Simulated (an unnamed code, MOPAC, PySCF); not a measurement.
Breaking a bond: C2, singlet.

- RKS-B3LYP/3-21G = restricted B3LYP/3-21G in PySCF 2.14.0
- RKS-LDA (SVWN5)/6-31G* = restricted LDA (SVWN5)/6-31G*, spherical d in PySCF 2.14.0
- CASSCF(8,8)/cc-pVDZ (unnamed code)
- PM6, restricted, heats of formation (MOPAC)
- RKS-PBE0 = restricted PBE0/cc-pVDZ (unnamed code)

Energies are in eV, each relative to the lowest point of its own curve near equilibrium.

```
R / Å  RKS-B3LYP/3-21G  RKS-LDA (SVWN5)/6-31G*  CASSCF(8,8)     PM6  RKS-PBE0
-----  ---------------  ----------------------  -----------  ------  --------
0.92             9.480                   9.526        9.794   6.115     9.663
0.99             5.044                   5.082        5.295   2.570     5.180
1.08             1.809                   1.819        1.965   0.425     1.876
1.13             0.837                   0.832        0.941       ?     0.873
1.17             0.363                   0.349        0.430   0.000     0.380
1.23             0.031                   0.013        0.050   0.293     0.033
1.25             0.000                   2.526        0.005       ?     0.000
1.28             0.013                   0.000        0.000   0.541     0.013
1.33             0.162                   1.963        0.125   0.928     0.171
1.35             0.257                       —            ?   1.212     0.270
1.45             0.926                       —        0.867   2.764     0.781
1.55                 ?                       —            —   4.360         ?
1.71             3.122                       —            —   4.453     2.088
1.89             4.472                       —            —   6.054     3.219
2.06             5.526                       —            —   7.475         ?
2.22             6.339                       —            —   8.666     5.141
2.53             7.515                       —            —  10.528     6.594
2.77             8.147                       —            —  11.596     7.478
3.05             8.662                       —            —  12.514     8.282
```

Problem. What belongs in the gaps?

Solution. 
- 1.13, PM6: 0.028
- 1.25, PM6: 0.400
- 1.35, CASSCF(8,8): 0.213
- 1.55, RKS-B3LYP/3-21G: 1.761
- 1.55, RKS-PBE0: 1.205
- 2.06, RKS-PBE0: 4.252

Dashes: no converged value, or the column stops at the first point that the program doubted or that broke a chosen test of continuity, which isn't proof of a fault.

The scan ran from 0.92 to 4.98 Å; beyond the distances shown full CI changes its symmetry label. The restricted form behind RKS-B3LYP/3-21G, RKS-LDA (SVWN5)/6-31G*, PM6, RKS-PBE0 keeps the bonding electrons paired and can't separate into open-shell fragments.
